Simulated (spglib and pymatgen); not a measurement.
Y4CdPd in F-43m

Space group F-43m (No. 216); a = b = c = 13.734 Å, α = β = γ = 90.00°

| atom | site | symmetry | x | y | z |
|---|---|---|---|---|---|
| Y | 16e | .3m | 0.6459 | 0.6459 | 0.6459 |
| Y | 24f | 2.mm | 0.0000 | 0.0000 | 0.1900 |
| Y | 24g | 2.mm | 0.0652 | 0.2500 | 0.2500 |
| Cd | 16e | .3m | 0.4184 | 0.4184 | 0.4184 |
| Pd | 16e | .3m | 0.8555 | 0.8555 | 0.8555 |

Task: What layers does a cut along (110) meet, and what is the surface unit cell?

Result: Surface mesh 9.712 Å × 13.734 Å, angle 90.0°, area 133.38 Å². The stacking repeats (up to a lateral shift) every 4.856 Å. Layers (atoms within 0.1 Å grouped), per mesh:

```
layer  height (Å)       atoms  gap to next (Å)
-----  ----------  ----------  ---------------
1            0.00  Pd2 Y6 Cd2             1.58
2            1.58          Cd             0.24
3            1.82          Y4             0.21
4            2.03        Y Pd             0.79
5            2.82        Pd Y             0.21
6            3.04          Y4             0.24
7            3.27          Cd             1.58
```

The structure is the DFT-relaxed one (GGA, GGA+U or r2SCAN) of Materials Project entry mp-1207818. By spglib and pymatgen, symprec 0.01 Å.
